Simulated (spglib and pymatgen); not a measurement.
Total pair distribution g(r) of the ideal crystal, all pairs weighted alike, broadened by a Gaussian of σ = 0.08 Å:

(r (Å), g(r)): (1.4, 0.00); (1.5, 0.03); (1.6, 0.64); (1.7, 3.20); (1.8, 4.42); (1.9, 2.50); (2.0, 1.24); (2.1, 0.35); (2.2, 0.03); (2.3, 0.05); (2.4, 0.09); (2.5, 0.04); (2.6, 0.06); (2.7, 0.35); (2.8, 0.82); (2.9, 1.48); (3.0, 1.66); (3.1, 1.51); (3.2, 1.77); (3.3, 2.00); (3.4, 1.34); (3.5, 0.92); (3.6, 0.81); (3.7, 0.48); (3.8, 0.64); (3.9, 0.90); (4.0, 0.79); (4.1, 0.68); (4.2, 0.93); (4.3, 0.66); (4.4, 0.56); (4.5, 1.06); (4.6, 1.68); (4.7, 1.51); (4.8, 1.01); (4.9, 0.70); (5.0, 0.33); (5.1, 0.36); (5.2, 0.86); (5.3, 1.72); (5.4, 1.72); (5.5, 1.24); (5.6, 1.07); (5.7, 0.72); (5.8, 0.52); (5.9, 1.14); (6.0, 1.40)

Which structure gives this pair distribution?
A. B6As, R-3m, hexagonal axes (No. 166), a = b = 6.1368 Å, c = 11.8948 Å, α = β = 90.00°, γ = 120.00°
B. InAs, F-43m (No. 216), a = b = c = 6.1071 Å, α = β = γ = 90.00°
C. BN, P6₃/mmc (No. 194), a = b = 2.5016 Å, c = 7.3693 Å, α = β = 90.00°, γ = 120.00°
D. TiB2, P6/mmm (No. 191), a = b = 3.0259 Å, c = 3.2288 Å, α = β = 90.00°, γ = 120.00°

A, B6As, R-3m, hexagonal axes (No. 166), a = b = 6.1368 Å, c = 11.8948 Å, α = β = 90.00°, γ = 120.00°

Other candidates: InAs, DFT-relaxed, Materials Project mp-20305; BN, DFT-relaxed, Materials Project mp-7991; TiB2, DFT-relaxed, Materials Project mp-1145.

The structure is the DFT-relaxed one (GGA, GGA+U or r2SCAN) of Materials Project entry mp-624. By spglib and pymatgen, symprec 0.01 Å.
